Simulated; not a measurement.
A set of cells, compared by their volume per atom.

Cell A: Au (fcc, Fm-3m), 1 atom in the cell, k-point mesh 24×24×24 on the run's own vectors.
```xyz
1
Lattice="0.0000 2.0790 2.0790 2.0790 0.0000 2.0790 2.0790 2.0790 0.0000" Properties=species:S:1:pos:R:3 pbc="T T T"
Au     0.0000     0.0000     0.0000
```

Cell B: Au (hcp, P6₃/mmc), 2 atoms in the cell; this is a cell whose start was taken from, or built on, an entry of a structure database, and that this text hasn't matched to a measured one, k-point mesh 24×24×12 on the run's own vectors.
```xyz
2
Lattice="2.9166 0.0000 0.0000 -1.4583 2.5258 0.0000 0.0000 0.0000 4.8880" Properties=species:S:1:pos:R:3 pbc="T T T"
Au     0.0000     1.6839     3.6660
Au     1.4583     0.8419     1.2220
```

Cell C: Au (bcc, Im-3m), 1 atom in the cell; this is a cell whose start was taken from, or built on, an entry of a structure database, and that this text hasn't matched to a measured one, k-point mesh 26×26×26 on the run's own vectors.
```
Au
1.0
   -1.65178     1.65178     1.65178
    1.65178    -1.65178     1.65178
    1.65178     1.65178    -1.65178
Au
1
Cartesian
  0.00000   0.00000   0.00000
```

Plane-wave PAW calculations with the program, its default PAW set. Each column's cells are at rest at that level. The structures are the rest points that the relaxations reached, not proven lowest. The meshes named are those of the closing points.

Values (Å³):

```csv
system,PBE,r2SCAN (own geometry)
A,17.97,17.54
B,18.00,17.58
C,18.03,17.60
```

With PBE the value is lowest for A and highest for C. With r2SCAN (own geometry) the value is lowest for A and highest for C.
